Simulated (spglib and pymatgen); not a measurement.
Space group F-43m (No. 216); a = b = c = 13.3854 Å, α = β = γ = 90.00°

| atom | site | symmetry | x | y | z |
|---|---|---|---|---|---|
| Mg | 16e | .3m | 0.9204 | 0.9204 | 0.9204 |
| Lu | 16e | .3m | 0.1542 | 0.1542 | 0.1542 |
| Lu | 24f | 2.mm | 0.0000 | 0.0000 | 0.3123 |
| Lu | 24g | 2.mm | 0.2500 | 0.2500 | 0.5646 |
| Rh | 16e | .3m | 0.3590 | 0.3590 | 0.3590 |

Q: What layers does a cut along (110) meet, and what is the surface unit cell?

A: Surface mesh 9.465 Å × 13.385 Å, angle 90.0°, area 126.69 Å². The stacking repeats (up to a lateral shift) every 4.732 Å. Layers (atoms within 0.1 Å grouped), per mesh:

| layer | height (Å) | atoms | gap to next (Å) |
|---|---|---|---|
| 1 | 0.00 | Mg | 0.27 |
| 2 | 0.27 | Lu5 | 0.29 |
| 3 | 0.56 | Rh | 0.61 |
| 4 | 1.16 | Rh | 0.29 |
| 5 | 1.45 | Lu5 | 0.27 |
| 6 | 1.72 | Mg | 1.51 |
| 7 | 3.22 | Rh2 Lu6 Mg2 | 1.51 |

Structure: Materials Project mp-1210733, relaxed with DFT. Analysis: spglib and pymatgen, 0.01 Å.
